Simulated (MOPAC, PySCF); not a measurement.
Constitutional and geometric isomers with formula C2H3BO. Isolated molecules, 0 K electronic values unless said otherwise. One relaxed conformer stands for each flexible species; it need not be the lowest. Strings in code marks are SMILES.

Quantity: electronic energy of isomers of C2H3BO relative to `C=CB=O`, in kcal/mol. Semi-empirical values (MOPAC) are differences of heats of formation.

Level 1: B3LYP/6-311+G** // PBE-D3(BJ)/def2-TZVP (PySCF)
Level 2: PBE/6-31G* // PBE-D3(BJ)/def2-TZVP (PySCF)
Level 3: SVWN5/6-31G* // PBE-D3(BJ)/def2-TZVP (PySCF)
Level 4: AM1 // PBE-D3(BJ)/def2-TZVP (MOPAC)

```tsv
species	level 1	level 2	level 3	level 4
`B=C=CO`	81.9	81.5	79.0	103.3
`OC1=CB1` (H–O–C–C torsion 180°)	61.2	57.5	52.1	87.7
`C=C1BO1`	52.4	44.6	41.6	70.2
`OB1C=C1` (H–O–B–C torsion 180°)	30.5	30.9	25.8	59.1
`[H]/B=C1\CO1`	113.9	104.7	102.3	136.6
`BOC#C`	65.7	65.3	63.3	67.3
`C=BC=O`	73.0	70.7	72.5	86.7
`B1[C@@H]2O[C@H]12`	101.1	88.2	83.1	137.6
`B=CC=O`	69.8	67.4	68.1	80.3
`C=C=BO`	50.8	53.8	50.9	72.4
```
